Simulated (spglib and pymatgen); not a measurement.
Space group I4mm (No. 107); a = b = 4.129 Å, c = 9.575 Å, α = β = γ = 90.00°

```json
[
 {"atom": "Eu", "site": "2a", "symmetry": "4mm", "x": "0.0000", "y": "0.0000", "z": "0.9857"},
 {"atom": "Si", "site": "4b", "symmetry": "2mm.", "x": "0.0000", "y": "0.5000", "z": "0.2409"},
 {"atom": "Si", "site": "2a", "symmetry": "4mm", "x": "0.0000", "y": "0.0000", "z": "0.3966"},
 {"atom": "Ni", "site": "2a", "symmetry": "4mm", "x": "0.0000", "y": "0.0000", "z": "0.6360"}
]
```

Problem. Compute the powder pattern for Cu Kα radiation (λ = 1.54184 Å).

Solution. Simulated powder pattern, Cu Kα, λ = 1.54184 Å (kinematic, ideal powder, no thermal factors, no anomalous dispersion; the 30 strongest lines at most, above 1 %, up to 2θ = 90°):

```tsv
2θ (°)	I/Imax (%)	hkl
18.53	20	(002)
23.46	55	(101)
30.62	56	(110)
35.55	100	(103)
36.03	86	(112)
37.57	10	(004)
43.85	53	(200)
47.99	8.1	(202)
49.22	4.5	(114)
50.32	15	(211)
52.68	25	(105)
57.67	48	(213)
57.77	2.1	(006)
59.09	11	(204)
63.75	17	(220)
66.80	18	(116)
67.01	2.9	(222)
68.92	3.0	(301)
70.89	20	(215)
72.37	9.0	(310)
72.84	3.8	(107)
75.17	11	(303)
75.26	3.8	(206)
75.46	20	(312)
76.41	5.1	(224)
80.19	2.9	(008)
85.36	3.5	(321)
87.22	6.1	(305)
88.23	2.7	(118)
89.07	4.9	(217)
```

Coordinates from mp-1225162 of the Materials Project (computed, not measured). (spglib and pymatgen; tolerance 0.01 Å.)
